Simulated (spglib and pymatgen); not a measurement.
TmHfF₇ in P2₁

Space group P2₁ (No. 4); a = 5.9157 Å, b = 5.6051 Å, c = 8.0690 Å, α = γ = 90.00°, β = 102.76°

```tsv
atom	site	symmetry	x	y	z
Tm	2a	1	0.3456	0.8017	0.3141
Hf	2a	1	0.8127	0.2923	0.2257
F	2a	1	0.4594	0.1052	0.4777
F	2a	1	0.0741	0.0673	0.2309
F	2a	1	0.0512	0.5490	0.2411
F	2a	1	0.4564	0.0099	0.7889
F	2a	1	0.2439	0.8021	0.0253
F	2a	1	0.1327	0.7976	0.5222
F	2a	1	0.3816	0.4985	0.7829
```

Q: How many optical modes are there at Γ, of which symmetry, and which show in IR and Raman spectra?

A: Point group 2, 18 atoms in the primitive cell, 54 modes. Γ = 27A + 27B. Acoustic: A + 2B. IR active: 26A + 25B. Raman active: 26A + 25B. Silent: none. (Labels as in phonopy's character tables, standard setting.)

The structure is the DFT-relaxed one (GGA, GGA+U or r2SCAN) of Materials Project entry mp-1207968. Worked out with spglib and pymatgen to 0.01 Å.
